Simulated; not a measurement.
## Transmission past a defect: armchair graphene nanoribbon (N = 4, H edges), Si in place of one edge or surface C

What does the defect do to the conductance?

Program: an electronic-structure code. Level of theory: DFT PBE, plane waves, PAW; relaxation of a wire's period, in the first sound run; inputs show where later runs differ. Results are calculated unless marked as measured.

Most raw output is cut from this account.

## Step 1: Starting point

The cell holds 12 atoms: 8 C and 4 H. Its edges and angles: a = 12.543 Å, b = 7.000 Å, c = 4.260 Å, α = 90.0°, β = 90.0°, γ = 90.0°. Vacuum lies along a and b. The structure's axis is c.

## Step 2: Relaxation of atoms and period

Band widths follow the bond lengths, so the wire is relaxed first. The atoms and the third cell vector are free; the box across stays fixed as vacuum. A Fermi-Dirac smearing is set since the result may be a metal. The pressure printed is a third of the stress's trace over the whole box, vacuum included; only the stress along the axis is relaxed.

input.yaml reads:

```yaml
crystal:
  lattice:
    - [12.543, 0.0, 0.0]
    - [0.0, 7.0, 0.0]
    - [0.0, 0.0, 4.26]
  atoms:
    - { symbol: C, position: [0.352917738, 0.5, 0.0] }
    - { symbol: C, position: [0.549004172, 0.5, 0.0] }
    - { symbol: C, position: [0.352917738, 0.5, 0.333333333] }
    - { symbol: C, position: [0.549004172, 0.5, 0.333333333] }
    - { symbol: H, position: [0.720925025, 0.5, 0.374413146] }
    - { symbol: H, position: [0.279040102, 0.5, 0.458920188] }
    - { symbol: C, position: [0.450960955, 0.5, 0.5] }
    - { symbol: C, position: [0.647047389, 0.5, 0.5] }
    - { symbol: C, position: [0.450960955, 0.5, 0.833333333] }
    - { symbol: C, position: [0.647047389, 0.5, 0.833333333] }
    - { symbol: H, position: [0.279040102, 0.5, 0.874413146] }
    - { symbol: H, position: [0.720925025, 0.5, 0.958920188] }
kpoints:
  mp_grid: { grid: [1, 1, 19] }
scf:
  occupations: { method: fermi_dirac, width: 0.05 }
hamiltonian:
  xc: pbe
relax:
  cell: { fix: [a, b, alpha, beta, gamma] }
  max_steps: 60
```

The run is started by

```
$ dft run input.yaml --threads 8 --pin off --max-ram 16384MiB --backend cpu --events-out ev --progress --plain --runs-dir out
```

Wall time 5.7 s (8 threads of Arm Neoverse V1, shared host); peak memory 0.91 GiB; 39 s of CPU time.

Relaxation path:

| step | energy less that of the first step (eV) | largest force component (eV/Å) | pressure (GPa) | volume (Å³) |
| --- | --- | --- | --- | --- |
| 1 | 0.0000 | 2.6294 | 0.26 | 374.03 |
| 2 | -0.2170 | 0.8073 | 0.05 | 379.06 |
| 3 | -0.2324 | 0.0689 | 0.07 | 379.46 |
| 4 | -0.2326 | 0.0148 | 0.02 | 379.64 |
| 5 | -0.2326 | 0.0078 | 0.02 | 379.64 |
| 6* | -0.2373 | 0.0072 | 0.04 | 379.64 |

Relaxation steps marked * repeat the geometry before them on a plane-wave basis chosen anew for their cell, so energy and pressure can jump there.

The run keeps the 8 symmetry operations that it works with, so distortions that break them were not tested.

| cell as run | before | after | change |
| --- | --- | --- | --- |
| c (Å) | 4.260 | 4.324 | +1.5 % |

The atoms that moved most (Å, along periodic axes as changes of fractional coordinates times the final cell, across vacuum about the mean position):

| atom | dx | dy | dz | length |
| --- | --- | --- | --- | --- |
| H12 | 0.010 | 0.000 | -0.066 | 0.067 |
| H6 | -0.010 | 0.000 | -0.066 | 0.067 |
| H5 | 0.010 | 0.000 | 0.066 | 0.067 |
| H11 | -0.010 | 0.000 | 0.066 | 0.067 |
| C1 | 0.023 | 0.000 | 0.036 | 0.043 |
| C8 | -0.023 | 0.000 | 0.036 | 0.043 |
| C3 | 0.023 | 0.000 | -0.036 | 0.043 |
| C10 | -0.023 | 0.000 | -0.036 | 0.043 |

This step gave:

```
cell length along the wire : 4.324 Å
```

The cell's length comes to 4.324 Å with spin left out.

## Step 3: Bands of the perfect wire

This step: DFT PBE, plane waves, PAW; channels and complex bands of a perfect wire.

At the relaxed period the Bloch states of the perfect wire are found at each energy: those that move forward count the open channels, and those that decay describe how a disturbance dies away inside the wire itself. An energy step of 0.05 eV is too coarse for the program's thermal average, and saves time.

input.yaml reads:

```yaml
crystal:
  lattice:
    - [12.543, 0.0, 0.0]
    - [0.0, 7.0, 0.0]
    - [0.0, 0.0, 4.3239214408]
  atoms:
    - { symbol: C, position: [0.354757898, 0.5, 0.008257472] }
    - { symbol: C, position: [0.548978842, 0.5, 0.999325095] }
    - { symbol: C, position: [0.354757898, 0.5, 0.325075861] }
    - { symbol: C, position: [0.548978842, 0.5, 0.334008238] }
    - { symbol: H, position: [0.721727157, 0.5, 0.389700584] }
    - { symbol: H, position: [0.27823797, 0.5, 0.44363275] }
    - { symbol: C, position: [0.450986285, 0.5, 0.499325095] }
    - { symbol: C, position: [0.645207229, 0.5, 0.508257472] }
    - { symbol: C, position: [0.450986285, 0.5, 0.834008238] }
    - { symbol: C, position: [0.645207229, 0.5, 0.825075861] }
    - { symbol: H, position: [0.27823797, 0.5, 0.889700584] }
    - { symbol: H, position: [0.721727157, 0.5, 0.94363275] }
kpoints:
  mp_grid: { grid: [1, 1, 19] }
scf:
  occupations: { method: fermi_dirac, width: 0.05 }
hamiltonian:
  xc: pbe
output:
  transmission:
    e_range: [-1.5, 1.5]
    de: 0.05
    kmesh: [1, 1]
    reduced_basis: true
    leads: [[0, 0]]
basis:
  ecutwfc: "340 eV"
```

The job ended after 16 s (8 threads; peak memory 1.2 GiB).

This step gave:

* channels at the energy nearest the Fermi level, one spin: 0
* slowest decay in the lead at the energy nearest the Fermi level: 0.1662 Å⁻¹
* band gap: 2.463 eV

Table of open channels of the lead, one spin by energy, zero at the Fermi level:

energy (eV), open channels of the lead, one spin and a bar:
```
    -1.50       2.00 ##############################
    -1.40       1.00 ###############
    -1.30       1.00 ###############
    -1.20       0.00 
    -1.10       0.00 
    -1.00       0.00 
    -0.90       0.00 
    -0.80       0.00 
    -0.65       0.00 
    -0.55       0.00 
    -0.45       0.00 
    -0.35       0.00 
    -0.25       0.00 
    -0.15       0.00 
    -0.05       0.00 
     0.00       0.00 
     0.05       0.00 
     0.15       0.00 
     0.25       0.00 
     0.35       0.00 
     0.45       0.00 
     0.55       0.00 
     0.65       0.00 
     0.80       0.00 
     0.90       0.00 
     1.00       0.00 
     1.10       0.00 
     1.20       0.00 
     1.30       1.00 ###############
     1.40       2.00 ##############################
     1.50       2.00 ##############################
```

The slowest values at each energy, most degenerate partners merged, listed up to 1.5 1/Å. Table of Im kz of the slowest decaying states by energy, zero at the Fermi level:

| energy (eV) | decay 1 (Å⁻¹) | decay 2 (Å⁻¹) | decay 3 (Å⁻¹) | decay 4 (Å⁻¹) |
| --- | --- | --- | --- | --- |
| -1.50 | 0.460 | 0.480 | 0.554 | 0.878 |
| -1.40 | 0.0250 | 0.466 | 0.484 | 0.556 |
| -1.25 | 0.0189 | 0.0829 | 0.475 | 0.490 |
| -1.15 | 0.103 | 0.143 | 0.481 | 0.493 |
| -1.00 | 0.124 | 0.223 | 0.489 | 0.498 |
| -0.90 | 0.135 | 0.263 | 0.493 | 0.501 |
| -0.80 | 0.143 | 0.297 | 0.497 | 0.504 |
| -0.65 | 0.153 | 0.343 | 0.503 | 0.507 |
| -0.55 | 0.158 | 0.372 | 0.507 | 0.510 |
| -0.40 | 0.164 | 0.418 | 0.511 | 0.513 |
| -0.30 | 0.166 | 0.457 | 0.514 | 0.514 |
| -0.20 | 0.167 | 0.514 | 0.516 | 0.516 |
| -0.05 | 0.167 | 0.507 | 0.518 | 0.519 |
| 0.00 | 0.166 | 0.504 | 0.518 | 0.520 |
| 0.05 | 0.165 | 0.501 | 0.519 | 0.521 |
| 0.20 | 0.162 | 0.490 | 0.520 | 0.523 |
| 0.30 | 0.158 | 0.481 | 0.521 | 0.524 |
| 0.40 | 0.153 | 0.471 | 0.522 | 0.525 |
| 0.55 | 0.144 | 0.454 | 0.522 | 0.525 |
| 0.65 | 0.135 | 0.441 | 0.522 | 0.525 |
| 0.80 | 0.120 | 0.417 | 0.522 | 0.525 |
| 0.90 | 0.106 | 0.399 | 0.522 | 0.524 |
| 1.00 | 0.0893 | 0.377 | 0.521 | 0.523 |
| 1.15 | 0.0490 | 0.333 | 0.520 | 0.521 |
| 1.25 | 0.209 | 0.368 | 0.519 | 0.520 |
| 1.40 | 0.420 | 0.516 | 0.518 | 0.563 |
| 1.50 | 0.438 | 0.513 | 0.518 | 0.561 |

By hand: a barrier of this wire, of length L, would pass T ∝ exp(−2κL) at this energy; with κ = 0.166 Å⁻¹ one decade takes ln 10 / (2κ) = 6.93 Å.

At the computed energy nearest the Fermi level there are 0 channels a spin; the gap is 2.46 eV.

## Step 4: Relaxation of the scattering region

This step: DFT PBE, plane waves, PAW; relaxation of a junction in a wire, ends held.

System of this step: armchair graphene nanoribbon (N = 4, H edges), Si in place of one edge or surface C. The cell holds 84 atoms: 55 C, 28 H and 1 Si. Cell: a = 12.543 Å, b = 7.000 Å, c = 30.267 Å, α = 90.0°, β = 90.0°, γ = 90.0°. Regions: held atoms, 48 atoms (32 C and 16 H); free atoms, 36 atoms (23 C, 12 H and 1 Si). Vacuum lies along a and b. The structure's axis is c.

36 atoms at the defect are free to relax, while 48 stay where the perfect wire has them, so that the ends still repeat as a lead. The cutoff is set under the files' recommended one to save time.

input.yaml reads:

```yaml
crystal:
  lattice:
    - [12.543, 0.0, 0.0]
    - [0.0, 7.0, 0.0]
    - [0.0, 0.0, 30.2674500853]
  atoms:
    - { symbol: C, position: [0.354757898, 0.5, 0.001179639] }
    - { symbol: C, position: [0.548978842, 0.5, 0.999903585] }
    - { symbol: C, position: [0.354757898, 0.5, 0.046439409] }
    - { symbol: C, position: [0.548978842, 0.5, 0.047715463] }
    - { symbol: H, position: [0.721727157, 0.5, 0.055671512] }
    - { symbol: H, position: [0.27823797, 0.5, 0.063376107] }
    - { symbol: C, position: [0.450986285, 0.5, 0.071332156] }
    - { symbol: C, position: [0.645207229, 0.5, 0.07260821] }
[... 72 atom lines left out ...]
    - { symbol: C, position: [0.450986285, 0.5, 0.976286891] }
    - { symbol: C, position: [0.645207229, 0.5, 0.975010837] }
    - { symbol: H, position: [0.27823797, 0.5, 0.984242941] }
    - { symbol: H, position: [0.721727157, 0.5, 0.991947536] }
magnetization:
  spin_polarized: true
kpoints:
  mp_grid: { grid: [1, 1, 1] }
scf:
  occupations: { method: fermi_dirac, width: 0.1 }
hamiltonian:
  xc: pbe
relax:
  constraints:
    - { sites: [0, 1, 2, 3, 4, 5, 6, 7, 8, 9, 10, 11, 12, 13, 14, 15, 16, 17, 18, 19, 20, 21, 22, 23, 60, 61, 62, 63, 64, 65, 66, 67, 68, 69, 70, 71, 72, 73, 74, 75, 76, 77, 78, 79, 80, 81, 82, 83] }
  f_tol: 0.07
  max_steps: 30
basis:
  ecutwfc: "340 eV"
```

Run time: 3 min. Hardware: 8 threads; peak memory 2.7 GiB.

Step by step:

| step | energy less that of the first step (eV) | largest force component (eV/Å) |
| --- | --- | --- |
| 1 | 0.0000 | 16.6262 |
| 2 | -3.7194 | 7.0148 |
| 3 | -5.1090 | 1.7818 |
| 4 | -5.5543 | 0.6387 |
| 5 | -5.7680 | 0.4514 |
| 6 | -5.9095 | 0.1983 |
| 7 | -5.9465 | 0.3181 |
| 8 | -5.9590 | 0.1623 |
| 9 | -5.9748 | 0.1050 |
| 10 | -5.9882 | 0.1459 |
| 11 | -5.9954 | 0.1206 |
| 12 | -6.0000 | 0.1111 |
| 13 | -6.0062 | 0.0672 |
| 14 | -6.0062 | 0.0672 |
| 15 | -6.0123 | 0.0516 |
| 16 | -6.0153 | 0.0894 |
| 17 | -6.0169 | 0.0687 |

The atoms that moved most (Å):

| atom | dx | dy | dz | length |
| --- | --- | --- | --- | --- |
| H48 | 0.669 | 1.527 | 0.214 | 1.681 |
| H41 | -0.011 | 1.390 | -0.490 | 1.473 |
| C44 | 0.172 | 1.076 | -0.306 | 1.132 |
| Si46 | 0.401 | 0.556 | 0.038 | 0.687 |
| C40 | 0.127 | 0.650 | -0.088 | 0.668 |
| C50 | 0.091 | 0.520 | 0.092 | 0.536 |
| C43 | 0.167 | 0.475 | -0.017 | 0.504 |
| C45 | 0.152 | 0.419 | -0.003 | 0.446 |

Numbers from this step:

* energy at zero smearing: -14876.1690 eV

The largest force component on a free atom ends at 0.069 eV/Å, under the limit of 0.07. Si ends nearest to H at 1.48 Å, C at 1.73 Å and C at 1.80 Å. 4 atoms of the wire itself, hydrogen apart, moved by over 0.45 Å, up to 1.13 Å.

[end of part 1 of 2]

[Logs are printed without paths, hosts, clocks, repeated set-up lines and the standing remarks that a program may print on its own settings, such as how far it seeks lower states.]

[Hosts, paths, dates, database ids (printed as entryN), source tags and the programs' standing remarks are cut or masked in the printed files.]
